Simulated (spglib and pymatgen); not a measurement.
**MnB4W3 in Pmm2**

Space group Pmm2 (No. 25); a = 3.0698 Å, b = 3.1409 Å, c = 8.2745 Å, α = 90.00°, β = 90.00°, γ = 90.00°

```csv
atom,site,symmetry,x,y,z
Mn,1a,mm2,0.0000,0.0000,0.1386
B,1a,mm2,0.0000,0.0000,0.4300
B,1b,mm2,0.0000,0.5000,0.9480
B,1d,mm2,0.5000,0.5000,0.0715
B,1c,mm2,0.5000,0.0000,0.5574
W,1b,mm2,0.0000,0.5000,0.6462
W,1d,mm2,0.5000,0.5000,0.3486
W,1c,mm2,0.5000,0.0000,0.8598
```

All W atoms are moved by 0.15 Å along [111], the rest is kept.

Q: Give the symmetry of the changed crystal and its independent sites.

A: Triclinic, point group 1 (order 1, from 4), Pearson symbol aP8. (No energy is implied.) Sites in one of the equivalent settings:

Space group P1 (No. 1); a = 3.070 Å, b = 3.141 Å, c = 8.275 Å, α = 90.00°, β = 90.00°, γ = 90.00°

| atom | site | symmetry | x | y | z |
|---|---|---|---|---|---|
| Mn | 1a | 1 | 0.0000 | 0.0000 | 0.1386 |
| B | 1a | 1 | 0.0000 | 0.0000 | 0.4300 |
| B | 1a | 1 | 0.0000 | 0.5000 | 0.9480 |
| B | 1a | 1 | 0.5000 | 0.5000 | 0.0715 |
| B | 1a | 1 | 0.5000 | 0.0000 | 0.5574 |
| W | 1a | 1 | 0.0160 | 0.5160 | 0.6622 |
| W | 1a | 1 | 0.5160 | 0.5160 | 0.3646 |
| W | 1a | 1 | 0.5160 | 0.0160 | 0.8758 |

Coordinates from mp-1221699 of the Materials Project (computed, not measured). Analysis: spglib and pymatgen, 0.01 Å.
